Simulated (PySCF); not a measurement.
Gas-phase reaction: 6 GeHCl3 + GeCl2 ⇌ 5 GeCl4 + 2 GeH3

Method: PySCF energies plus ideal-gas RRHO corrections (1 bar). † marks an energy on the PBE0/def2-TZVP geometry and frequencies. CCSD(T) freezes the core. Open shells (unrestricted): GeH3 (multiplicity 2); the rest are closed-shell singlets. Ge: all electrons, no relativistic terms. GeH3: computed as isolated molecules; such fragments, hydroxides, amides, oligomers or adducts are transient or little studied in the gas. CCSD(T) isn't extrapolated to the basis-set limit.

```tsv
level	ΔH°(298 K), kJ
CCSD(T)/def2-SVP†	?
HF/def2-TZVP†	219
PBE/def2-TZVP†	?
PBE0/def2-SVP†	254
r2SCAN/def2-TZVP†	?
LDA/def2-TZVP†	?
ωB97M-V/def2-TZVP†	265
ωB97X-V/def2-TZVP†	267
```

Question: What belongs in the gaps?

Answer: 
- CCSD(T)/def2-SVP†, ΔH°(298 K), kJ: 218
- PBE/def2-TZVP†, ΔH°(298 K), kJ: 280
- r2SCAN/def2-TZVP†, ΔH°(298 K), kJ: 245
- LDA/def2-TZVP†, ΔH°(298 K), kJ: 278
